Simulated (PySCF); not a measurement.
Gas-phase reaction: 2 SiF₄ + FO + SiH₃ + O₂ = 3 SiF₃OH

Computed with PySCF (xtb for GFN2) and rigid-rotor harmonic-oscillator thermochemistry at 1 bar. † marks an energy on the PBE0/def2-TZVP geometry and frequencies; other levels use their own. CCSD(T) freezes the core. 6-31G* has spherical d functions here. Open shells (unrestricted): FO (multiplicity 2, electronic degeneracy 4), SiH₃ (multiplicity 2), O₂ (multiplicity 3); the rest are closed-shell singlets. GFN2 has no spin-polarisation term. Spin-orbit splitting is ignored; it lowers the true energy and changes the entropy of FO. B3LYP is the form with VWN-RPA correlation. SiF₃OH: computed as isolated molecules; such fragments, hydroxides, amides, oligomers or adducts are transient or little studied in the gas. CCSD(T) isn't extrapolated to the basis-set limit; its ΔH°(298 K) is -1550.0 kJ in def2-SVP and -1689.5 kJ in def2-TZVPP. The harmonic model lacks anharmonicity and excited electronic states, which grow with temperature; levels with a mode under 35 cm⁻¹ are left out. Internal rotation in SiF₃OH is treated as a harmonic vibration of one conformer, which makes the entropy rough.

```tsv
level	ΔE electronic, kJ	ΔH°(298 K), kJ	ΔS°(298 K), J/K	ΔG°(2500 K), kJ
B3LYP/6-31G*	-1538	-1499	-247	-930
CCSD(T)/def2-SVP†	-1591	-1550	-257	-957
GFN2-xTB	-1943	-1909	-255	-1322
HF/def2-TZVP†	-1576	-1536	-257	-942
M06-2X/def2-TZVP†	-1769	-1729	-257	-1135
PBE/def2-SVP	-1524	-1485	-251	-909
PBE0/def2-QZVP†	-1680	-1640	-257	-1046
r2SCAN/def2-TZVP†	-1664	-1623	-257	-1030
```
ΔH° is lowest at GFN2-xTB and highest at PBE/def2-SVP. No reference value is set beside these.
